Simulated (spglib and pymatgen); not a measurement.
Space group P-62m (No. 189); a = 12.750 Å, b = 12.750 Å, c = 3.911 Å, α = 90.00°, β = 90.00°, γ = 120.00°

```tsv
atom	site	symmetry	x	y	z
Er	3g	m2m	0.1835	0.1835	0.5000
Er	2c	-6..	0.3333	0.6667	0.0000
Zr	3f	m2m	0.0000	0.4376	0.0000
Ni	6k	m..	0.1213	0.6387	0.5000
Ni	3g	m2m	0.7244	0.7244	0.5000
Ni	6j	m..	0.1831	0.3758	0.0000
Ni	1a	-62m	0.0000	0.0000	0.0000
As	3f	m2m	0.0000	0.1776	0.0000
As	3f	m2m	0.0000	0.6455	0.0000
As	6k	m..	0.1726	0.4799	0.5000
```

Decompose the zone-centre vibrations into irreducible representations and say which are IR or Raman active.

Point group -6m2, 36 atoms in the primitive cell, 108 modes. Γ = 11A1' + 11A2' + 25E' + 4A1'' + 10A2'' + 11E''. Acoustic: E' + A2''. IR active: 24E' + 9A2''. Raman active: 11A1' + 24E' + 11E''. Silent: 11A2' + 4A1''. (Labels as in phonopy's character tables, standard setting.)

Coordinates from mp-569804 of the Materials Project (computed, not measured). By spglib and pymatgen, symprec 0.01 Å.
